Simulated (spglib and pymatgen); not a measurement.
```cif
data_Ni2Sb18Zr10
_chemical_formula_sum 'Zr10 Ni2 Sb18'
_space_group_name_H-M_alt 'P4/n :1'
_space_group_IT_number 85
_space_group_name_Hall 'P 4ab -1ab'
_cell_length_a 8.89461
_cell_length_b 8.89461
_cell_length_c 8.85377
_cell_angle_alpha 90.000
_cell_angle_beta 90.000
_cell_angle_gamma 90.000
loop_
_space_group_symop_operation_xyz
  'x, y, z'
  '-y+1/2, x+1/2, z'
  '-x, -y, z'
  'y+1/2, -x+1/2, z'
  '-x+1/2, -y+1/2, -z'
  'y, -x, -z'
  'x+1/2, y+1/2, -z'
  '-y, x, -z'
loop_
_atom_site_label
_atom_site_type_symbol
_atom_site_symmetry_multiplicity
_atom_site_Wyckoff_symbol
_atom_site_fract_x
_atom_site_fract_y
_atom_site_fract_z
_atom_site_occupancy
Zr1 Zr 2 c 0.50000 0.00000 0.25592 1
Zr2 Zr 8 g 0.10336 0.20394 0.26622 1
Ni1 Ni 2 a 0.00000 0.00000 0.00000 1
Sb1 Sb 8 g 0.27318 0.08408 0.00104 1
Sb2 Sb 2 c 0.00000 0.50000 0.39272 1
Sb3 Sb 8 g 0.09793 0.19795 0.61502 1
```

Problem. Can this crystal be polar, piezoelectric or chiral, and how many independent tensor components has it?

Solution. 
| Quantity | Value |
|---|---|
| Point group | 4/m |
| Centre of inversion | yes |
| Chiral (Sohncke) group | no |
| Spontaneous polarisation | forbidden |
| Dielectric tensor | 2 independent; non-zero ε11, ε22, ε33 |
| Piezoelectric tensor | all zero |
| Elastic tensor | 7 independent; non-zero C11, C12, C13, C16, C22, C23, C26, C33, C44, C55, C66 |

(Cartesian frame: a along x, b in the xy plane; Voigt indices.)

Coordinates from mp-1192450 of the Materials Project (computed, not measured). By spglib and pymatgen, symprec 0.01 Å.
